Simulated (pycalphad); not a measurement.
All values are pycalphad results on the COST 507 light-alloy database (1999) (1 atm), not direct measurements. The data set is of 1999 and partly superseded. Amounts are mole fractions of atoms. Diffusion is slow at the low end, where real alloys seldom reach equilibrium.

Problem. Give the equilibrium state of Al-19.7W (at.%) at 1500 K.

Solution. AL4W, fraction 0.981, with 20.0 W at.%; liquid, fraction 0.019, with 4.0 W at.%.

Problem. Give the equilibrium state of Al-19.7W (at.%) at 525 K.

Solution. AL4W, fraction 0.910, with 20.0 W at.%; AL5W, fraction 0.090, with 16.7 W at.%.

Database names, with the compositions (at.%) that they take in these runs: AL4W: Al 80 W 20; AL5W: Al 83 W 17.
